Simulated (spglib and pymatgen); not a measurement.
Space group R-3, hexagonal axes (No. 148); a = b = 10.194 Å, c = 19.055 Å, α = β = 90.00°, γ = 120.00°

```json
[
 {"atom": "Fe", "site": "6c", "symmetry": "3.", "x": "0.0000", "y": "0.0000", "z": "0.2571"},
 {"atom": "Te", "site": "18f", "symmetry": "1", "x": "0.2373", "y": "0.0818", "z": "0.0956"},
 {"atom": "Te", "site": "18f", "symmetry": "1", "x": "0.0998", "y": "0.6042", "z": "0.0756"},
 {"atom": "O", "site": "18f", "symmetry": "1", "x": "0.1827", "y": "0.0545", "z": "0.4285"},
 {"atom": "O", "site": "6c", "symmetry": "3.", "x": "0.0000", "y": "0.0000", "z": "0.0875"},
 {"atom": "O", "site": "18f", "symmetry": "1", "x": "0.2046", "y": "0.1143", "z": "0.1931"},
 {"atom": "O", "site": "18f", "symmetry": "1", "x": "0.1444", "y": "0.1966", "z": "0.3122"},
 {"atom": "O", "site": "18f", "symmetry": "1", "x": "0.2515", "y": "0.2524", "z": "0.0523"}
]
```

**Question.** List the strongest reflections for Mo Kα radiation (λ = 0.71073 Å).

**Answer.** Simulated powder pattern, Mo Kα, λ = 0.71073 Å (kinematic, ideal powder, no thermal factors, no anomalous dispersion; the 30 strongest lines at most, above 1 %, up to 2θ = 45°):

```
2θ (°)  d (Å)  I/Imax (%)                       hkl
------  -----  ----------  ------------------------
9.73    4.192          11                (1 0 -1 4)
10.18   4.005          16                (2 0 -2 2)
12.85   3.176          37                    (0006)
12.96   3.149         100    (1 2 -3 2)+(3 -2 -1 2)
13.87   2.943         8.4                (3 0 -3 0)
14.94   2.733          51    (3 -1 -2 4)+(2 1 -3 4)
17.24   2.371         6.5    (4 -1 -3 2)+(3 1 -4 2)
18.95   2.159         6.1     (0 3 -3 6)+(3 0 -3 6)
19.52   2.096         5.4                (2 0 -2 8)
21.13   1.939          26    (1 2 -3 8)+(3 -2 -1 8)
21.26   1.926          27     (4 1 -5 0)+(1 4 -5 0)
21.98   1.864         6.8    (3 2 -5 4)+(5 -2 -3 4)
22.00   1.863         3.8               (1 0 -1 10)
24.15   1.699         5.1                (3 3 -6 0)
24.80   1.655          14  (3 -1 -2 10)+(2 1 -3 10)
24.92   1.647          28    (5 -4 -1 6)+(4 1 -5 6)
24.98   1.643          14    (6 -2 -4 2)+(4 2 -6 2)
26.09   1.575          13    (2 4 -6 4)+(6 -4 -2 4)
26.27   1.564         3.7    (1 5 -6 2)+(6 -5 -1 2)
27.44   1.498         4.0    (3 3 -6 6)+(6 -3 -3 6)
29.46   1.397         7.1   (0 3 -3 12)+(3 0 -3 12)
29.67   1.388         4.8  (3 2 -5 10)+(5 -2 -3 10)
30.15   1.366         5.6    (6 -2 -4 8)+(4 2 -6 8)
31.24   1.320         3.8    (1 5 -6 8)+(6 -5 -1 8)
32.76   1.260         3.3  (1 2 -3 14)+(3 -2 -1 14)
32.89   1.255         6.8  (6 -4 -2 10)+(2 4 -6 10)
33.03   1.250         5.6     (5 3 -8 2)+(0 7 -7 2)
33.72   1.225         7.4  (4 1 -5 12)+(5 -4 -1 12)
33.89   1.219         6.1    (7 0 -7 4)+(8 -5 -3 4)
37.79   1.097         3.6   (8 -7 -1 6)+(8 -1 -7 6)
```

Coordinates from mp-561036 of the Materials Project (computed, not measured). (spglib and pymatgen; tolerance 0.01 Å.)
